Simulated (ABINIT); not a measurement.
ABINIT 10.0.3, DFT, PBE, plane waves, JTH v2.0 PBE PAW: ZrTiC2 (from the phase in space group 123, mp-1215174), 4 atoms. Basis and mesh were picked for this test and aren't claimed converged.

```
Quantity                                                            Value
----------------------------------------  -------------------------------
cell                                      3.22, 3.22, 4.54 Å; 90, 90, 90°
task                                                                  scf
ecut                                                                22 Ha
nband                                                                  24
k mesh (ngkpt)                                                      6×6×4
shiftk                                                              0×0×0
nstep                                                                 100
tolvrs                                                              1e-09
occopt                                                                  7
tsmear                                                           0.002 Ha
diemac                                                                 12
prtwf                                                                   0
prtden                                                                  0
paral_kgb                                                               1
ranks over k-points and spins (np_spkpt)                                2
ranks over bands (npband)                                               1
ranks over FFT planes (npfft)                                           1
bands a rank in one block (bandpp)                                     24
wfoptalg                                                              114
nline                                                         4 (default)
iscf                                                         17 (default)
npulayit                                                      7 (default)
diemix                                                      0.7 (default)
dielng                                                  1.07748 (default)
kptopt                                                        1 (default)
k-points after symmetry                                                30
bands                                                                  24
symmetry operations                                                    16
```

```xyz
4
Lattice="3.2235 0.0000 0.0000 0.0000 3.2235 0.0000 0.0000 0.0000 4.5355" Properties=species:S:1:pos:R:3 pbc="T T T"
C      0.0000     0.0000     0.0000
C      1.6118     1.6118     2.2678
Ti     0.0000     0.0000     2.2678
Zr     1.6118     1.6118     0.0000
```

The reference run has pawecutdg = 66 Ha; it is not itself proven converged. Single runs; times are not shown.

Settings tried, all else as in the reference:
- pawecutdg = 33 Ha
- pawecutdg = 44 Ha
- pawecutdg = 22 Ha

Task: Which of these stay within 1.0 meV/atom in energy, 0.050 GPa in pressure of the reference run?

Result: No setting is clearly within it. Outside: pawecutdg = 44 Ha; pawecutdg = 33 Ha; pawecutdg = 22 Ha.

```tsv
setting	energy against the reference	difference in pressure
pawecutdg = 44 Ha	−0.62 meV/atom	0.089 GPa
pawecutdg = 33 Ha	+2.1 meV/atom	0.16 GPa
pawecutdg = 22 Ha	−6.5 meV/atom	0.38 GPa
```

Total energies are compared here; differences between like cells depend less on the fine grid. The tolerance is a choice made for this comparison.
